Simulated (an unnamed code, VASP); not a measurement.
# Cross-check of AlSe (Al2Se2, 1 layer) between VASP and the unnamed code, part 2 of 2

One calculation is typed for both programs; each brings its own data sets. How far apart do they land? Of the first pair: The structure shown is the start of the unnamed-code relaxation below; VASP solves that cell, so the two are compared at the walk's first step.

VASP 6.6.1 and the unnamed code.

So far: Set-up; the unnamed code: relaxation, PBE.

**3. VASP: single point, PBE, start cell, pair 1**

Level of this step: PBE; plane waves and PAW (Se, Al) (VASP).

The same cell, functional, mesh and smearing now go to VASP, with its own data sets.

Lines of VASP's logs that name or quote its potential files are left out.

INCAR

```
SYSTEM = AlSe
PREC = Accurate
ENCUT = 400
EDIFF = 1E-06
NELM = 120
ISMEAR = -1
SIGMA = 0.05
LREAL = .FALSE.
ALGO = Normal
GGA = PE
NBANDS = 15
LORBIT = 11
LWAVE = .FALSE.
LCHARG = .FALSE.
ISIF = 2
LDIPOL = .TRUE.
IDIPOL = 3
DIPOL = 0.5 0.5 0.5
LVHAR = .TRUE.
LASPH = .TRUE.
GGA_COMPAT = .FALSE.
EFERMI = MIDGAP
NELMDL = -8
```

POSCAR

```
AlSe
1.0
    3.8064000000      0.0000000000      0.0000000000
   -1.9032000000      3.2964390000      0.0000000000
    0.0000000000      0.0000000000     19.5404150000
Se Al
2 2
Direct
    0.3333333333      0.6666666667      0.3838198933
    0.3333333333      0.6666666667      0.6161801067
    0.0000000000      0.0000000000      0.4380770316
    0.0000000000      0.0000000000      0.5619229172
```

KPOINTS

```
Automatic mesh
0
Gamma
12 12 1
0 0 0
```

The projector-augmented-wave data sets are Se and Al (PBE family, release 64).

Run with:

```bash
$ mpirun -np 1 vasp_std
```

Numbers of over 12 decimals in the logs are rounded to 6 here.

The program printed:

```text
[banner, memory and clock lines left out]
running    1 mpi-ranks, on    1 nodes
 distrk:  each k-point on    1 cores,    1 groups
 distr:  one band on    1 cores,    1 groups

 POSCAR found type information on POSCAR SeAl
 POSCAR found :  2 types and       4 ions
 LDA part: xc-table for (Slater+PW92), standard interpolation
 POSCAR, INCAR and KPOINTS ok, starting setup
 FFT: planning ... GRIDC
 FFT: planning ... GRID_SOFT
 FFT: planning ... GRID
 WAVECAR not read
 entering main loop
       N       E                     dE             d eps       ncg     rms          rms(c)
DAV:   1     0.976874283623E+02    0.97687E+02   -0.51034E+03   570   0.701E+02
DAV:   2    -0.613307980838E+01   -0.10382E+03   -0.99175E+02   853   0.138E+02
DAV:   3    -0.172638180767E+02   -0.11131E+02   -0.11042E+02   780   0.528E+01
DAV:   4    -0.175577447186E+02   -0.29393E+00   -0.29369E+00   773   0.104E+01
DAV:   5    -0.175655666880E+02   -0.78220E-02   -0.78214E-02   881   0.166E+00
DAV:   6    -0.175658369655E+02   -0.27028E-03   -0.27028E-03   812   0.284E-01
DAV:   7    -0.175658478013E+02   -0.10836E-04   -0.10836E-04   921   0.510E-02
DAV:   8    -0.175658478555E+02   -0.54209E-07   -0.54427E-07   645   0.446E-03    0.552E+00
DAV:   9    -0.172911102835E+02    0.27474E+00   -0.31904E-01   738   0.255E+00    0.338E+00
DAV:  10    -0.172053171803E+02    0.85793E-01   -0.36408E-01   766   0.284E+00    0.578E-01
DAV:  11    -0.172048974629E+02    0.41972E-03   -0.20630E-02   745   0.803E-01    0.181E-01
DAV:  12    -0.172047804583E+02    0.11700E-03   -0.13585E-03   815   0.223E-01    0.778E-02
DAV:  13    -0.172047220907E+02    0.58368E-04   -0.33235E-04   710   0.903E-02    0.396E-02
DAV:  14    -0.172046812629E+02    0.40828E-04   -0.28532E-04   794   0.829E-02    0.271E-02
DAV:  15    -0.172047550166E+02   -0.73754E-04   -0.46382E-05   661   0.300E-02    0.141E-02
DAV:  16    -0.172048514996E+02   -0.96483E-04   -0.42657E-05   696   0.251E-02    0.112E-02
DAV:  17    -0.172048700356E+02   -0.18536E-04   -0.36198E-06   730   0.803E-03    0.563E-03
DAV:  18    -0.172048930111E+02   -0.22975E-04   -0.31372E-06   757   0.651E-03    0.230E-03
DAV:  19    -0.172049139178E+02   -0.20907E-04   -0.80607E-07   593   0.312E-03    0.152E-03
DAV:  20    -0.172049341036E+02   -0.20186E-04   -0.97005E-07   586   0.297E-03    0.601E-04
DAV:  21    -0.172049456895E+02   -0.11586E-04   -0.76925E-07   481   0.230E-03    0.360E-04
DAV:  22    -0.172049474747E+02   -0.17853E-05   -0.85258E-08   593   0.848E-04    0.100E-04
DAV:  23    -0.172049483963E+02   -0.92163E-06   -0.60723E-08   495   0.566E-04
   1 F= -.17204948E+02 E0= -.17204948E+02  d E =-.122625E-07
```

Hardware: 1 MPI rank of Intel Xeon Platinum 8375C at 2.90GHz (Ice Lake), shared host.

OUTCAR, selected parts (step 3):

```text
ion  position               nearest neighbor table
   1  0.333  0.667  0.384-   3 2.44   3 2.44   3 2.44
   2  0.333  0.667  0.616-   4 2.44   4 2.44   4 2.44
   3  0.000  0.000  0.438-   4 2.42   1 2.44   1 2.44   1 2.44
   4  0.000  0.000  0.562-   3 2.42   2 2.44   2 2.44   2 2.44

  LATTYP: Found a hexagonal cell.
 ALAT       =     3.8064000000
 C/A-ratio  =     5.1335684636

 Subroutine GETGRP returns: Found 12 space group operations
 (whereof 12 operations were pure point group operations)

The static configuration has the point symmetry D_3h.

 Found     19 irreducible k-points:

   k-points           NKPTS =     19   k-points in BZ     NKDIM =     19   number of bands    NBANDS=     15

   dimension x,y,z NGX =    28 NGY =   28 NGZ =  128
   dimension x,y,z NGXF=    56 NGYF=   56 NGZF=  256

   ENCUT  =  400.0 eV  29.40 Ry    5.42 a.u.   6.21  6.21 31.87*2*pi/ulx,y,z

   NELECT =      18.0000    total number of electrons

 k-points in reciprocal lattice and weights: Automatic mesh
   0.00000000  0.00000000  0.00000000       0.007
   0.08333333  0.00000000  0.00000000       0.042
   0.16666667  0.00000000  0.00000000       0.042
   0.25000000  0.00000000  0.00000000       0.042
   0.33333333  0.00000000  0.00000000       0.042
   0.41666667  0.00000000  0.00000000       0.042
   0.50000000  0.00000000  0.00000000       0.021
   0.08333333  0.08333333  0.00000000       0.042
   0.16666667  0.08333333  0.00000000       0.083
[...]
0.33333333  0.25000000  0.00000000       0.083
   0.33333333  0.33333333  0.00000000       0.014

 dipolmoment           0.000000      0.000000      0.000003 electrons x Angstroem

 average (electrostatic) potential at core
       1 -59.8116       2 -59.8116       3 -82.0305       4 -82.0305

 E-fermi :  -1.1729

 k-point     1 :       0.0000    0.0000    0.0000
  band No.  band energies     occupation
    ...
      5      -3.4534      2.00000
      6      -3.4534      2.00000
      7      -3.3370      2.00000
      8      -3.3370      2.00000
      9      -2.2227      2.00000
     10       0.3410      0.00000
     11       0.9892      0.00000
     12       2.3065      0.00000
     13       2.3065      0.00000
     14       3.0571      0.00000
    ...

 k-point     2 :       0.0833    0.0000    0.0000
  band No.  band energies     occupation
    ...
      5      -3.9351      2.00000
      6      -3.7872      2.00000
      7      -3.5511      2.00000
      8      -3.4256      2.00000
      9      -2.1131      2.00000
     10       0.8011      0.00000
     11       1.3263      0.00000
     12       2.0428      0.00000
     13       2.4533      0.00000
     14       3.1471      0.00000
    ...

 k-point     3 :       0.1667    0.0000    0.0000
  band No.  band energies     occupation
    ...
      5      -4.8087      2.00000
      6      -4.4266      2.00000
      7      -3.7936      2.00000
      8      -3.6482      2.00000
      9      -2.0532      2.00000
     10       1.0566      0.00000
     11       1.4353      0.00000
     12       2.5174      0.00000
     13       2.7574      0.00000
     14       3.1621      0.00000
    ...

  Total        0.9184563      0.9184562      4.6103263      0.0000000      0.0000000      0.0000000
  in kB        6.0017213      6.0017210     30.1265221      0.0000000      0.0000000      0.0000000
  external PRESSURE =      14.0433215 kB  Pullay stress =       0.0000000 kB

  energy-cutoff  :      400.00
  volume of cell :      245.18
      direct lattice vectors                 reciprocal lattice vectors
     3.806400000  0.000000000  0.000000000     0.262715427  0.151678827  0.000000000
    -1.903200000  3.296439000  0.000000000     0.000000000  0.303357654  0.000000000
     0.000000000  0.000000000 19.540415000     0.000000000  0.000000000  0.051175986

 POSITION                                       TOTAL-FORCE (eV/Angst)
 -----------------------------------------------------------------------------------
     -0.00000      2.19763      7.50000         0.000000     -0.000000     -0.709970
     -0.00000      2.19763     12.04041         0.000000     -0.000000      0.709970
      0.00000      0.00000      8.56021        -0.000000      0.000000     -0.581422
      0.00000      0.00000     10.98021        -0.000000      0.000000      0.581422
 -----------------------------------------------------------------------------------
    total drift:                                0.000000      0.000001      0.000075

  FREE ENERGIE OF THE ION-ELECTRON SYSTEM (eV)
  ---------------------------------------------------
  free  energy   TOTEN  =       -17.2049483963 eV

  energy  without entropy=      -17.2049483841  energy(sigma->0) =      -17.20494839

 vacuum level on the upper side and lower side of the slab         3.542         3.542

 total charge
# of ion       s       p       d       tot
------------------------------------------
    1        1.451   2.446   0.027   3.924
    2        1.451   2.446   0.027   3.924
    3        0.424   0.370   0.000   0.794
    4        0.424   0.370   0.000   0.794
--------------------------------------------------
tot          3.750   5.633   0.055   9.437

[... 3 further parts left out ...]
```

**4. Comparison**

Known differences besides the potentials themselves: the data sets hold 38 valence electrons in the unnamed code (on its default PAW (the set named soft_2) files) and 18 in VASP; the cutoff is 420 eV in the unnamed code and 400 eV in VASP. Total energies have different zeros and are not compared.

Forces (eV/Å; atoms numbered as in POSCAR):

| atom | unnamed code x, y, z | VASP x, y, z |
| --- | --- | --- |
| Se1 | 0.000, 0.000, -0.704 | 0.000, 0.000, -0.710 |
| Se2 | 0.000, 0.000, 0.704 | 0.000, 0.000, 0.710 |
| Al3 | 0.000, 0.000, -0.584 | 0.000, 0.000, -0.581 |
| Al4 | 0.000, 0.000, 0.584 | 0.000, 0.000, 0.581 |

The forces differ by 2.6 meV/Å r.m.s., which is 0.7 % of the r.m.s. force of 0.375 eV/Å (both taken over all components). Where the cell holds vacuum, a pressure given here is an average over it and none of the material.

**5. The unnamed code: relaxation, PBE**

This run makes the geometry at which the two programs are then compared.

The structure compared here is the end of the unnamed-code relaxation.

This is the run of step 2 again, met here at its other cell.

**6. VASP: single point, PBE, cell relaxed in part, pair 2**

The same cell, functional, mesh and smearing now go to VASP, with its own data sets.

INCAR: that of step 3 with these lines changed.

```diff
@@ -2,3 +2,3 @@
 PREC = Accurate
-ENCUT = 400
+ENCUT = 500
 EDIFF = 1E-06
```

POSCAR

```
AlSe
1.0
    3.7760451160      0.0000000000      0.0000000000
   -1.8880225580      3.2701509963      0.0000000000
    0.0000000000      0.0000000000     19.5404147519
Se Al
2 2
Direct
    0.3333333333      0.6666666667      0.3742253204
    0.3333333333      0.6666666667      0.6257746916
    0.0000000000      0.0000000000      0.4338407975
    0.0000000000      0.0000000000      0.5661591904
```

KPOINTS is that of step 3.

Run with:

```bash
$ mpirun -np 1 vasp_std
```

The program printed:

```text
[... set-up lines as in an earlier step ...]
 entering main loop
       N       E                     dE             d eps       ncg     rms          rms(c)
DAV:   1     0.999319726589E+02    0.99932E+02   -0.57236E+03   570   0.840E+02
DAV:   2    -0.500640178733E+01   -0.10494E+03   -0.98288E+02   815   0.143E+02
DAV:   3    -0.173087322562E+02   -0.12302E+02   -0.12173E+02   780   0.557E+01
DAV:   4    -0.176648046890E+02   -0.35607E+00   -0.35572E+00   766   0.115E+01
[...]
DAV:  20    -0.173725355071E+02   -0.11626E-04   -0.33905E-07   530   0.217E-03    0.180E-03
DAV:  21    -0.173725496147E+02   -0.14108E-04   -0.12932E-06   545   0.320E-03    0.483E-04
DAV:  22    -0.173725502359E+02   -0.62116E-06   -0.40089E-08   572   0.101E-03
   1 F= -.17372550E+02 E0= -.17372550E+02  d E =-.639996E-09
```

Parts of OUTCAR (step 6):

```text
  Total       -0.0020309     -0.0020309      0.0237043      0.0000000      0.0000000     -0.0000000
  in kB       -0.0134855     -0.0134855      0.1573980      0.0000000      0.0000000     -0.0000000
  external PRESSURE =       0.0434757 kB  Pullay stress =       0.0000000 kB

 POSITION                                       TOTAL-FORCE (eV/Angst)
 -----------------------------------------------------------------------------------
     -0.00000      2.18010      7.31252         0.000000      0.000000     -0.005539
     -0.00000      2.18010     12.22790         0.000000     -0.000000      0.005539
      0.00000      0.00000      8.47743        -0.000000      0.000000      0.000210
      0.00000      0.00000     11.06299        -0.000000      0.000000     -0.000210
 -----------------------------------------------------------------------------------
    total drift:                                0.000000     -0.000000     -0.000139

  FREE ENERGIE OF THE ION-ELECTRON SYSTEM (eV)
  ---------------------------------------------------
  free  energy   TOTEN  =       -17.3725502359 eV

  energy  without entropy=      -17.3725502353  energy(sigma->0) =      -17.37255024

[... 1 part as in an earlier step ...]

[... 2 further parts left out ...]
[key lines of the parts left out:]
E-fermi :  -1.1806
```

**7. Comparison**

What differs besides the data sets and the points named for the pairs above, as far as they apply: the data sets hold 38 valence electrons in the unnamed code (on its default PAW (the set named soft_2) files) and 18 in VASP; the cutoff is 420 eV in the unnamed code and 500 eV in VASP; the unnamed code's pressure holds a Pulay correction, VASP's none. Total energies have different zeros and are not compared.

Both answers:

| quantity | unnamed code | VASP | difference |
| --- | --- | --- | --- |
| pressure (GPa) | -0.01 | 0.00 | -0.01 |
| gap on the k mesh (eV) | 2.018 | 2.015 | +0.002 |

The largest component of a force difference here is 6 meV/Å. A gap on the mesh is an upper bound, since the band edges may lie between its points. Where the cell holds vacuum, a pressure given here is an average over it and none of the material.

**8. Results**

- r.m.s. force difference (single point, PBE, start cell, pair 1): 0.70 % of the r.m.s. force
- difference in gap on the k mesh (single point, PBE, cell relaxed in part, pair 2): 0.0023 eV

What this shows: The r.m.s. force difference is 0.70 % of the r.m.s. force (single point, PBE, start cell, pair 1), within the 3 % picked in this series as the mark of a large difference. The data sets hold unlike numbers of valence electrons (38 in the unnamed code and 18 in VASP), so part of the differences may come from the potentials. How closely two codes agree says nothing of how well the functional describes the real material.

[Lines on the potential files, build, host, timing and source positions are cut from VASP's logs without a mark.]

[Logs are printed without paths, hosts, clocks, repeated set-up lines and the standing remarks that a program may print on its own settings, such as how far it seeks lower states.]

[Hosts, paths, dates, database ids (printed as entryN), source tags and the programs' standing remarks are cut or masked in the printed files.]

[VASP runs that did not converge can be left out without a line of their own.]
